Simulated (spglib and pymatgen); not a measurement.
## Sr$_{2}$NbInO$_{6}$: one structure

Input:

```
CELL_PARAMETERS angstrom
      5.79715     0.00000     0.00000
      0.00000     5.85139     0.00000
     -5.78669     0.00000     8.21363
ATOMIC_POSITIONS crystal
  Sr 0.74353 0.96595 0.25081
  Sr 0.25647 0.03405 0.74919
  Sr 0.25647 0.46595 0.24919
  Sr 0.74353 0.53405 0.75081
  Nb 0.50000 0.50000 0.00000
  Nb 0.50000 0.00000 0.50000
  In 0.00000 0.50000 0.50000
  In 0.00000 0.00000 0.00000
  O  0.18473 0.48062 0.76034
  O  0.81527 0.51938 0.23966
  O  0.81527 0.98062 0.73966
  O  0.18473 0.01938 0.26034
  O  0.73738 0.20458 0.46171
  O  0.26262 0.79542 0.53829
  O  0.26262 0.70458 0.03829
  O  0.73738 0.29542 0.96171
  O  0.66131 0.77594 0.95862
  O  0.33869 0.22406 0.04138
  O  0.33869 0.27594 0.54138
  O  0.66131 0.72406 0.45862
```

Question: Find the space group, the conventional cell and the occupied Wyckoff positions.

Answer: Monoclinic, point group 2/m, Pearson symbol mP20; the primitive cell holds 20 atoms. Sites, in one of the equivalent choices of origin:

Space group P2₁/c (No. 14); a = 5.797 Å, b = 5.851 Å, c = 10.047 Å, α = γ = 90.00°, β = 125.17°

```tsv
atom	site	symmetry	x	y	z
Sr	4e	1	0.2565	0.4660	0.2492
Nb	2d	-1	0.5000	0.0000	0.5000
In	2a	-1	0.0000	0.0000	0.0000
O	4e	1	0.1847	0.0194	0.2603
O	4e	1	0.2626	0.7046	0.0383
O	4e	1	0.3387	0.2241	0.0414
```

Coordinates from mp-20222 of the Materials Project (computed, not measured). Worked out with spglib and pymatgen to 0.01 Å.
